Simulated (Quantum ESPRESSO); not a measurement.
# Input and output of a self-consistent single point for BP (R3m, 2 atoms in the cell) (Quantum ESPRESSO)

Method of the run: PBE, SSSP 1.1.2 efficiency (PBE) pseudopotentials (plane waves; Quantum ESPRESSO 7.5).

This input was run:

```fortran
&control
 calculation = 'scf',
 prefix = 'run',
 outdir = './tmp/',
 pseudo_dir = './',
 tprnfor = .true.,
 tstress = .true.,
/
&system
 ibrav = 0,
 nat = 2,
 ntyp = 2,
 ecutwfc = 40,
 ecutrho = 320,
 occupations = 'smearing',
 smearing = 'fermi-dirac',
 degauss = 0.0036749,
/
&electrons
 conv_thr = 1.0d-10,
 mixing_beta = 0.5,
/
ATOMIC_SPECIES
B     10.8100  b_pbe_v1.4.uspp.F.UPF
P     30.9738  P.pbe-n-rrkjus_psl.1.0.0.UPF
ATOMIC_POSITIONS angstrom
B     0.0288682029    0.0288682029    0.0288682029
P     1.1406750000    1.1406750000    1.1406750000
K_POINTS automatic
9 9 9  0 0 0
CELL_PARAMETERS angstrom
   0.0000000000     2.2813500000     2.2813500000
   2.2813500000     0.0000000000     2.2813500000
   2.2813500000     2.2813500000     0.0000000000
```

The program printed (abridged):

```
     Message from routine setup:
     using ibrav=0 with symmetry is DISCOURAGED, use correct ibrav instead
     G-vector sticks info
     --------------------
     sticks:   dense  smooth     PW     G-vecs:    dense   smooth      PW
     Sum         823     421    139                15473     5577    1037

     bravais-lattice index     =            0
     lattice parameter (alat)  =       6.0969  a.u.
     unit-cell volume          =     160.2516 (a.u.)^3
     number of atoms/cell      =            2
     number of atomic types    =            2
     number of electrons       =         8.00
     number of Kohn-Sham states=            8
     kinetic-energy cutoff     =      40.0000  Ry
     charge density cutoff     =     320.0000  Ry
     scf convergence threshold =      1.0E-10
     mixing beta               =       0.5000
     number of iterations used =            8  plain     mixing
     Exchange-correlation= PBE
                           (   1   4   3   4   0   0   0)

     crystal axes: (cart. coord. in units of alat)
               a(1) = (   0.000000   0.707107   0.707107 )
               a(2) = (   0.707107   0.000000   0.707107 )
               a(3) = (   0.707107   0.707107   0.000000 )

     reciprocal axes: (cart. coord. in units 2 pi/alat)
               b(1) = ( -0.707107  0.707107  0.707107 )
               b(2) = (  0.707107 -0.707107  0.707107 )
               b(3) = (  0.707107  0.707107 -0.707107 )

     ./b_pbe_v1.4.uspp.F.UPF
     Pseudo is Ultrasoft + core correction, Zval =  3.0
     Using radial grid of  781 points,  4 beta functions with:
     Q(r) pseudized with  8 coefficients,  rinner =    1.100   1.100   1.100

     ./P.pbe-n-rrkjus_psl.1.0.0.UPF
     Pseudo is Ultrasoft + core correction, Zval =  5.0
     Using radial grid of 1147 points,  6 beta functions with:
     Q(r) pseudized with 0 coefficients

     atomic species   valence    mass     pseudopotential
     B                 3.00    10.81000     B ( 1.00)
     P                 5.00    30.97380     P ( 1.00)

      6 Sym. Ops. (no inversion) found

   Cartesian axes

     site n.     atom                  positions (alat units)
         1        B      tau(   1) = (   0.0089477   0.0089477   0.0089477  )
         2        P      tau(   2) = (   0.3535534   0.3535534   0.3535534  )

     number of k points=    85  Fermi-Dirac smearing, width (Ry)=  0.0037
                       cart. coord. in units 2pi/alat
        k(    1) = (   0.0000000   0.0000000   0.0000000), wk =   0.0027435
        k(    2) = (   0.0785674   0.0785674  -0.0785674), wk =   0.0164609
        k(    3) = (   0.1571348   0.1571348  -0.1571348), wk =   0.0164609
   [... 82 lines left out ...]

     Dense  grid:    15473 G-vectors     FFT dimensions: (  36,  36,  36)

     Smooth grid:     5577 G-vectors     FFT dimensions: (  25,  25,  25)

     Initial potential from superposition of free atoms

     starting charge       7.9996, renormalised to       8.0000

     Self-consistent Calculation

     iteration #  1     ecut=    40.00 Ry     beta= 0.50
     Davidson diagonalization with overlap
     ethr =  1.00E-02,  avg # of iterations =  4.5

     total energy              =     -20.47595648 Ry
     estimated scf accuracy    <       0.15263880 Ry

     iteration #  2     ecut=    40.00 Ry     beta= 0.50
     Davidson diagonalization with overlap
     ethr =  1.91E-03,  avg # of iterations =  1.1

     total energy              =     -20.49770586 Ry
     estimated scf accuracy    <       0.01126766 Ry

     iteration #  3     ecut=    40.00 Ry     beta= 0.50
     Davidson diagonalization with overlap
     ethr =  1.41E-04,  avg # of iterations =  2.7

     total energy              =     -20.49810762 Ry
     estimated scf accuracy    <       0.00199137 Ry

   [... 5 blocks of this kind left out ...]

     iteration #  9     ecut=    40.00 Ry     beta= 0.50
     Davidson diagonalization with overlap
     ethr =  7.93E-11,  avg # of iterations =  2.0

     total energy              =     -20.49825728 Ry
     estimated scf accuracy    <          3.2E-10 Ry

     iteration # 10     ecut=    40.00 Ry     beta= 0.50
     Davidson diagonalization with overlap
     ethr =  3.95E-12,  avg # of iterations =  2.5

     End of self-consistent calculation

          k = 0.0000 0.0000 0.0000 (   701 PWs)   bands (ev):

    -6.3074   8.5665   9.2319   9.2319  12.2278  12.2278  12.6890  16.1357

          k = 0.0786 0.0786-0.0786 (   685 PWs)   bands (ev):

    -6.0885   7.5308   8.3757   8.8705  12.6892  12.7280  13.1641  16.7945

   [... 83 blocks of this kind left out ...]

     the Fermi energy is     9.7235 ev

!    total energy              =     -20.49825728 Ry
     estimated scf accuracy    <          2.8E-12 Ry
     smearing contrib. (-TS)   =      -0.00000003 Ry
     internal energy E=F+TS    =     -20.49825725 Ry

     The total energy is F=E-TS. E is the sum of the following terms:
     one-electron contribution =       6.50515766 Ry
     hartree contribution      =       1.27817370 Ry
     xc contribution           =      -7.41571566 Ry
     ewald contribution        =     -20.86587295 Ry

     convergence has been achieved in  10 iterations

     Forces acting on atoms (cartesian axes, Ry/au):

     atom    1 type  1   force =    -0.02258628   -0.02258628   -0.02258628
     atom    2 type  2   force =     0.02258628    0.02258628    0.02258628

     Total force =     0.055325     Total SCF correction =     0.000000

          total   stress  (Ry/bohr**3)                   (kbar)     P=      -12.41
  -0.00008435   0.00009978   0.00009978          -12.41       14.68       14.68
   0.00009978  -0.00008435   0.00009978           14.68      -12.41       14.68
   0.00009978   0.00009978  -0.00008435           14.68       14.68      -12.41

   JOB DONE.
```

The run converged in 10 iterations.

The starting cell has typed, rounded lattice constants, without a prior relaxation at this level. Its lattice was rescaled by up to half a per cent. One atom was moved a little off its site on purpose. Forces in this geometry exceed 1 eV/Å.
